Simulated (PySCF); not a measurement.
Gas-phase reaction: GeI2 + 2 HI ⇌ GeI4 + H2

Computed with PySCF and rigid-rotor harmonic-oscillator thermochemistry at 1 bar. † marks an energy on the PBE0/def2-TZVP geometry and frequencies. CCSD(T) freezes the core. All species are closed-shell singlets. I: scalar-relativistic def2 core potential, no spin-orbit coupling. Ge: all electrons, no relativistic terms. CCSD(T) isn't extrapolated to the basis-set limit.

M06-2X/def2-TZVP† gives ΔH°(298 K) = -201 kJ.

### Question
What do HF/def2-TZVP†, CCSD(T)/def2-SVP†, r2SCAN/def2-TZVP† give?

### Answer
HF/def2-TZVP†: -147 kJ; CCSD(T)/def2-SVP†: -155 kJ; r2SCAN/def2-TZVP†: -184 kJ. For scale, ΔH°(298 K) is -201 kJ at this level, -177 kJ at ωB97M-V/def2-TZVP†, and runs from -226 to -59 kJ over the 17 levels computed.
